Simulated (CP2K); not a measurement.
## Worked example: self-consistent single point of CrN₂ (P1, 6 atoms in the cell) in CP2K

Method of the run: LDA (Pade form), GPW, DZVP-MOLOPT-SR-GTH basis, GTH-PADE potentials (GTH_POTENTIALS) (CP2K 2026.2).

Input as run:

```
&GLOBAL
  PROJECT bulk
  RUN_TYPE ENERGY_FORCE
  PRINT_LEVEL LOW
&END GLOBAL
&FORCE_EVAL
  METHOD Quickstep
  STRESS_TENSOR ANALYTICAL
  &DFT
    BASIS_SET_FILE_NAME BASIS_MOLOPT
    POTENTIAL_FILE_NAME GTH_POTENTIALS
    &QS
      METHOD GPW
      EPS_DEFAULT 1E-11
    &END QS
    &MGRID
      CUTOFF 600
      REL_CUTOFF 60
      NGRIDS 5
    &END MGRID
    &SCF
      SCF_GUESS ATOMIC
      EPS_SCF 1E-6
      MAX_SCF 100
      ADDED_MOS 9
      &DIAGONALIZATION
        ALGORITHM STANDARD
      &END DIAGONALIZATION
      &MIXING
        METHOD BROYDEN_MIXING
        ALPHA 0.3
        NBUFFER 12
      &END MIXING
      &SMEAR ON
        METHOD FERMI_DIRAC
        ELECTRONIC_TEMPERATURE [K] 1160.45
      &END SMEAR
    &END SCF
    &KPOINTS
      SCHEME MONKHORST-PACK 5 5 5
    &END KPOINTS
    &XC
      &XC_FUNCTIONAL PADE
      &END XC_FUNCTIONAL
    &END XC
    &PRINT
      &MO
        EIGENVALUES T
        OCCUPATION_NUMBERS T
        NDIGITS 8
        FILENAME mo
        &EACH
          QS_SCF 0
        &END EACH
        ADD_LAST NUMERIC
      &END MO
      &MULLIKEN OFF
      &END MULLIKEN
    &END PRINT
  &END DFT
  &SUBSYS
    &CELL
      A 5.64134000 0.00000000 0.00000000
      B 2.82067000 4.88554400 0.00000000
      C 2.82067000 1.62851500 4.60613500
      PERIODIC XYZ
    &END CELL
    &COORD
      SCALED
      Cr       0.73143700     0.76076800     0.75926700
      Cr       0.48937000     0.49453500     0.50243100
      N        0.63901500     0.63488300     0.08915700
      N        0.62555300     0.14084500     0.62232200
      N        0.61662500     0.59808200     0.63870100
      N        0.14800000     0.62088700     0.63812100
    &END COORD
    &KIND Cr
      BASIS_SET DZVP-MOLOPT-SR-GTH
      POTENTIAL GTH-PADE-q14
    &END KIND
    &KIND N
      BASIS_SET DZVP-MOLOPT-SR-GTH
      POTENTIAL GTH-PADE-q5
    &END KIND
  &END SUBSYS
  &PRINT
    &FORCES ON
    &END FORCES
    &STRESS_TENSOR ON
    &END STRESS_TENSOR
  &END PRINT
&END FORCE_EVAL
```

Output (repeated stretches shortened):

```
 GLOBAL| Method name                                                        CP2K
 GLOBAL| Project name                                                       bulk
 GLOBAL| Run type                                                   ENERGY_FORCE

 TOTAL NUMBERS AND MAXIMUM NUMBERS

  Total number of            - Atomic kinds:                                   2
                             - Atoms:                                          6
                             - Shell sets:                                     6
                             - Shells:                                        36
                             - Primitive Cartesian functions:                 32
                             - Cartesian basis functions:                    118
                             - Spherical basis functions:                    104

  Maximum angular momentum of- Orbital basis functions:                        3
                             - Local part of the GTH pseudopotential:          2
                             - Non-local part of the GTH pseudopotential:      3

 SCF PARAMETERS         Density guess:                                    ATOMIC
                        max_scf:                                             100
                        max_diis:                                              4
                        eps_scf:                                        1.00E-06
                        eps_diis:                                       1.00E-01
                        eps_eigval:                                     1.00E-05
                        level_shift [a.u.]:                             0.000000
                        added MOs                                         9    0
                        Mixing method:                            BROYDEN_MIXING
                                                charge density mixing in g-space
                        Smear method:                                FERMI_DIRAC
                        Electronic temperature [K]:                       1160.5
                        Electronic temperature [a.u.]:                  3.67E-03
                        Accuracy threshold:                             1.00E-10
                        No outer SCF

 Extrapolation method: initial_guess

 Number of electrons:                                                         48
 Number of occupied orbitals:                                                 24
 Number of molecular orbitals:                                                33

 Number of orbital functions:                                                104
 Number of independent orbital functions:                                    104

 SCF WAVEFUNCTION OPTIMIZATION

  Step     Update method      Time    Convergence         Total energy    Change
     1 NoMix/Diag. 0.30E+00      -     0.80276805      -213.4732723813 -2.13E+02
     2 Broy./Diag. 0.30E+00      -     1.34903980      -220.2634183058 -6.79E+00
     3 Broy./Diag. 0.30E+00      -     1.07063215      -196.7395000992  2.35E+01
     4 Broy./Diag. 0.30E+00      -     0.26372075      -217.8673133425 -2.11E+01
     5 Broy./Diag. 0.30E+00      -     0.07922530      -214.5845895773  3.28E+00
     6 Broy./Diag. 0.30E+00      -     0.03821336      -213.4444004542  1.14E+00
     7 Broy./Diag. 0.30E+00      -     0.02376544      -213.3678508182  7.65E-02
   [... 6 lines left out ...]
    14 Broy./Diag. 0.30E+00      -     0.00025371      -213.3629691484  2.37E-03
    15 Broy./Diag. 0.30E+00      -     0.00001872      -213.3664157491 -3.45E-03
    16 Broy./Diag. 0.30E+00      -     0.00001281      -213.3664592330 -4.35E-05
    17 Broy./Diag. 0.30E+00      -     0.00000888      -213.3662654064  1.94E-04
    18 Broy./Diag. 0.30E+00      -     0.00000026      -213.3663692093 -1.04E-04

  *** SCF run converged in    18 steps ***

  Electronic density on regular grids:        -47.9999999989        0.0000000011
  Core density on regular grids:               47.9999999998       -0.0000000002
  Total charge density on r-space grids:        0.0000000009
  Total charge density g-space grids:           0.0000000009

  Overlap energy of the core charge distribution:               0.00000002781561
  Self energy of the core charge distribution:               -396.41815222782577
  Core Hamiltonian energy:                                    108.32905112291429
  Hartree energy:                                             104.06340402281062
  Exchange-correlation energy:                                -29.34009737573621
  Electronic entropic energy:                                  -0.00057477918012
  Fermi energy:                                                 0.00989034944367

  Total energy:                                              -213.36636920926284
  Total energy (extrapolated to T->0):                       -213.36608181967279

 ENERGY| Total FORCE_EVAL ( QS ) energy [hartree]           -213.366374912238598

 FORCES| Atomic forces [hartree/bohr]
 FORCES|   Atom     x               y               z               |f|
 FORCES|      1  1.30850093E-03 -3.71861014E-02 -9.79361815E-02   1.04766473E-01
 FORCES|      2  5.48371555E-02  2.68034425E-02 -1.58297251E-02   6.30564695E-02
 FORCES|      3 -5.29243628E-03  6.45535915E-03  7.45956505E-02   7.50612591E-02
 FORCES|      4 -1.35251906E-02 -5.01652224E-02  2.21943607E-02   5.64984067E-02
 FORCES|      5  2.87108118E-02  2.63050151E-02  7.80711279E-04   3.89470672E-02
 FORCES|      6 -6.60320148E-02  2.78349853E-02  1.61927578E-02   7.34657662E-02
 FORCES| Sum     6.82646916E-06  4.74782804E-05 -2.42628516E-06
 FORCES| Total atomic force                                       4.80278528E-05

 STRESS| Analytical stress tensor [bar]
 STRESS|                        x                   y                   z
 STRESS|      x       -5.00846330147E+04  -2.36205300366E+04  -1.57701639041E+04
 STRESS|      y       -2.36205300366E+04   5.59194812657E+03  -1.94440157950E+04
 STRESS|      z       -1.57701639041E+04  -1.94440157950E+04   4.30968653873E+04
 STRESS| 1/3 Trace                                            -4.65273166948E+02
```

The run converged in 18 iterations.

The starting cell comes from a database of computed structures (which also holds hypothetical and non-ambient phases and stackings), without a prior relaxation at this level. Its atoms were displaced at random from the sites of space group no. 227. Values carry the incompleteness of an atom-centred basis. Forces in this geometry exceed 1 eV/Å.

Cost on one core of a shared machine: roughly 60 s.
